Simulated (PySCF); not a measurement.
Job for PySCF: R-HF/3-21G on C4H6 (SMILES C1C2CC12).

```python
from pyscf import gto, scf, dft, mp
from pyscf.data.elements import chemcore

mol = gto.M(
    atom='''
    C     1.12657272    0.29305519   -0.16064850
    C    -0.04800234   -0.50120953   -0.63344622
    C    -1.13539745    0.30285182    0.00301333
    C     0.05722276   -0.12083495    0.79811168
    H     2.07603286   -0.22688590   -0.09237663
    H     1.20900290    1.34142276   -0.44531023
    H    -0.08440646   -1.48065646   -1.07804236
    H    -1.24890562    1.35208532   -0.26740546
    H    -2.06958918   -0.20894439    0.20752421
    H     0.11746982   -0.75088388    1.66858018
    ''',
    basis='3-21g',
    charge=0, spin=0, verbose=3, max_memory=1800)
mf = scf.RHF(mol)
mf.conv_tol = 1e-8
mf.max_cycle = 100
mf.kernel()
if not mf.converged:
    mf = mf.newton().run(mf.mo_coeff, mf.mo_occ)
```

Problem. Give the final energy of this run.

Solution. -153.9842 hartree.
